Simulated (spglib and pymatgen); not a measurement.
Space group I-43d (No. 220); a = b = c = 8.4008 Å, α = β = γ = 90.00°

```
atom  site  symmetry       x       y       z
----  ----  --------  ------  ------  ------
Gd     12b      -4..  0.1250  0.5000  0.2500
S      16c       .3.  0.1783  0.1783  0.1783
```

Problem. Expand the sites to the full conventional cell.

Solution. 28 atoms, in fractional coordinates:

```
atom       x       y       z
----  ------  ------  ------
Gd    0.0000  0.2500  0.8750
Gd    0.0000  0.7500  0.6250
Gd    0.1250  0.5000  0.2500
Gd    0.2500  0.1250  0.5000
Gd    0.2500  0.8750  0.0000
Gd    0.3750  0.5000  0.7500
Gd    0.5000  0.2500  0.1250
Gd    0.5000  0.7500  0.3750
Gd    0.6250  0.0000  0.7500
Gd    0.7500  0.3750  0.5000
Gd    0.7500  0.6250  0.0000
Gd    0.8750  0.0000  0.2500
S     0.0717  0.4283  0.5717
S     0.0717  0.5717  0.9283
S     0.1783  0.1783  0.1783
S     0.1783  0.8217  0.3217
S     0.3217  0.1783  0.8217
S     0.3217  0.8217  0.6783
S     0.4283  0.4283  0.4283
S     0.4283  0.5717  0.0717
S     0.5717  0.0717  0.4283
S     0.5717  0.9283  0.0717
S     0.6783  0.3217  0.8217
S     0.6783  0.6783  0.6783
S     0.8217  0.3217  0.1783
S     0.8217  0.6783  0.3217
S     0.9283  0.0717  0.5717
S     0.9283  0.9283  0.9283
```

Structure: Materials Project mp-20036, relaxed with DFT. By spglib and pymatgen, symprec 0.01 Å.
